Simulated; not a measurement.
Potential energy curve for AlH, singlet.

Computed with: CASSCF(4,5)/aug-cc-pVQZ; RCCSD = CCSD on RHF/aug-cc-pVQZ, frozen core.

The active space was taken from AVAS on the full valence shells. The lowest solution found at each distance is kept, so the active orbitals can change their character along the curve. Natural occupation numbers of the active orbitals and the T1 diagnostic of RCCSD:

| R / Å | occupations | T1 |
|---|---|---|
| 1.22 | 1.99 1.85 0.08 0.08 0.01 | 0.015 |
| 1.34 | 1.99 1.85 0.07 0.07 0.01 | 0.015 |
| 1.40 | 1.99 1.85 0.07 0.07 0.01 | 0.015 |
| 1.49 | 1.98 1.86 0.07 0.07 0.02 | 0.014 |
| 1.57 | 1.98 1.86 0.07 0.07 0.02 | 0.014 |
| 1.58 | 1.98 1.86 0.07 0.07 0.02 | 0.014 |
| 1.66 | 1.98 1.86 0.07 0.07 0.02 | 0.014 |
| 1.68 | 1.98 1.86 0.07 0.07 0.02 | 0.014 |
| 1.79 | 1.97 1.86 0.07 0.07 0.03 | 0.015 |
| 1.82 | 1.97 1.86 0.07 0.07 0.03 | 0.015 |
| 1.90 | 1.97 1.87 0.06 0.06 0.04 | 0.015 |
| 2.03 | 1.96 1.87 0.06 0.06 0.05 | 0.017 |
| 2.24 | 1.94 1.87 0.06 0.06 0.06 | 0.021 |
| 2.47 | 1.92 1.87 0.09 0.06 0.06 | 0.029 |
| 2.69 | 1.91 1.85 0.13 0.06 0.06 | 0.040 |
| 2.93 | 1.90 1.81 0.18 0.05 0.05 | 0.056 |
| 3.34 | 1.90 1.70 0.29 0.05 0.05 | 0.095 |
| 3.71 | 1.91 1.57 0.43 0.05 0.05 | 0.143 |
| 4.02 | 1.91 1.44 0.55 0.05 0.05 | — |
| 4.41 | 1.91 1.31 0.69 0.05 0.05 | — |

A dash means that the run gave no value there, or that the column was ended at a point which the program doubted or which failed a test of continuity chosen for this set; such a test can also cut sound points.

The T1 diagnostic of CCSD on the restricted reference of RCCSD exceeds 0.045 at 2.93 to 6.62 Å.
